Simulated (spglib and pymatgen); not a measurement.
Space group Pnma (No. 62); a = 7.306 Å, b = 4.557 Å, c = 7.660 Å, α = β = γ = 90.00°

```
atom  site  symmetry       x       y       z
----  ----  --------  ------  ------  ------
Ca      4c       .m.  0.0061  0.2500  0.3006
Ga      4c       .m.  0.1807  0.2500  0.9189
Au      4c       .m.  0.2037  0.7500  0.0922
```

In the conventional cell, repeated periodically, the Ca atom at (0.0061, 0.2500, 0.3006) of the first cell is replaced by Sc; no atom relaxes.

Question: Which space group has the crystal after this change?

Answer: Monoclinic, point group m (order 2, from 8), Pearson symbol mP12. Sites in one of the equivalent settings:

Space group Pm (No. 6); a = 7.306 Å, b = 4.557 Å, c = 7.660 Å, α = 90.00°, β = 90.00°, γ = 90.00°

| atom | site | symmetry | x | y | z |
|---|---|---|---|---|---|
| Ca | 1b | m | 0.4939 | 0.5000 | 0.8006 |
| Ca | 1a | m | 0.5061 | 0.0000 | 0.1994 |
| Sc | 1a | m | 0.0061 | 0.0000 | 0.3006 |
| Ca | 1b | m | 0.9939 | 0.5000 | 0.6994 |
| Ga | 1a | m | 0.1807 | 0.0000 | 0.9189 |
| Ga | 1b | m | 0.8193 | 0.5000 | 0.0811 |
| Ga | 1b | m | 0.3193 | 0.5000 | 0.4189 |
| Ga | 1a | m | 0.6807 | 0.0000 | 0.5811 |
| Au | 1a | m | 0.7963 | 0.0000 | 0.9078 |
| Au | 1b | m | 0.2037 | 0.5000 | 0.0922 |
| Au | 1b | m | 0.7037 | 0.5000 | 0.4078 |
| Au | 1a | m | 0.2963 | 0.0000 | 0.5922 |

Structure: Materials Project mp-11811, relaxed with DFT. (spglib and pymatgen; tolerance 0.01 Å.)
